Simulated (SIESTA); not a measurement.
SIESTA 5.4.2, DFT, PBE, numerical atomic orbitals DZP, PseudoDojo PBE standard norm-conserving (rewritten from UPF to PSML): Pt, long cell, atoms displaced (from the phase in space group 225, mp-126) (Pt6), 6 atoms. Basis and mesh were picked for this test and aren't claimed converged.

```json
{
 "cell": "2.79, 2.79, 16.73 Å; 60, 60, 60°",
 "distance_to_the_nearest_atom": "2.72 to 2.78 Å",
 "task": "scf",
 "k mesh": "10×10×2",
 "PAO.BasisSize": "DZP",
 "PAO.EnergyShift": "0.01 Ry",
 "MeshCutoff": "300 Ry",
 "ElectronicTemperature": "1000 K",
 "MaxSCFIterations": "200",
 "SCF.DM.Tolerance": "0.0001",
 "Diag.ParallelOverK": "true",
 "SolutionMethod": "diagon (default)",
 "Diag.Algorithm": "Divide-and-Conquer (default)",
 "SCF.Mix": "Hamiltonian (default)",
 "SCF.H.Tolerance": "0.001 eV (default)",
 "k-points": "116",
 "basis_orbitals": "114",
 "electrons": "108",
 "real_space_mesh": "24×24×144"
}
```

One run each.

All on 2 ranks. Base settings, kept where nothing else is said: SCF.Mixer.Method = Pulay, SCF.Mixer.Weight = 0.1, SCF.Mixer.History = 6, SCF.Mixer.Variant = stable (default), SCF.Mix.First = true (default). The settings tried:
- SCF.Mixer.Method = Broyden, SCF.Mixer.Variant = not set
- SCF.Mixer.History = 20
- SCF.Mixer.Method = linear, SCF.Mixer.Variant = not set
- SCF.Mixer.Weight = 0.02
- SCF.Mixer.Weight = 0.01
- SCF.Mixer.Variant = original+SVD
- the base settings
- SCF.Mixer.History = 2
- SCF.Mixer.Weight = 0.5
- SCF.Mixer.History = 10
- SCF.Mixer.Weight = 0.8
- SCF.Mix.First = false
- SCF.Mixer.Weight = 0.15
- SCF.Mixer.History = 3

**Question.** Which settings need the fewest SCF iterations, which the most, and do any fail to converge?

**Answer.** Fewest SCF iterations, with those close behind: SCF.Mixer.History = 10 (14); SCF.Mixer.Method = Broyden, SCF.Mixer.Variant = not set (16); SCF.Mixer.History = 20 (16). Most among those that reach the base run's result: SCF.Mixer.History = 3 (90). No convergence: SCF.Mixer.Method = linear, SCF.Mixer.Variant = not set (not converged within MaxSCFIterations = 200); SCF.Mixer.History = 2 (not converged within MaxSCFIterations = 200).

| setting | SCF iterations | end |
|---|---|---|
| SCF.Mixer.History = 10 | 14 | converged |
| SCF.Mixer.Method = Broyden, SCF.Mixer.Variant = not set | 16 | converged |
| SCF.Mixer.History = 20 | 16 | converged |
| the base settings | 18 | converged |
| SCF.Mixer.Weight = 0.15 | 18 | converged |
| SCF.Mix.First = false | 20 | converged |
| SCF.Mixer.Weight = 0.02 | 21 | converged |
| SCF.Mixer.Variant = original+SVD | 22 | converged |
| SCF.Mixer.Weight = 0.01 | 24 | converged |
| SCF.Mixer.Weight = 0.8 | 25 | converged |
| SCF.Mixer.Weight = 0.5 | 26 | converged |
| SCF.Mixer.History = 3 | 90 | converged |
| SCF.Mixer.Method = linear, SCF.Mixer.Variant = not set | 200 | not converged |
| SCF.Mixer.History = 2 | 200 | not converged |
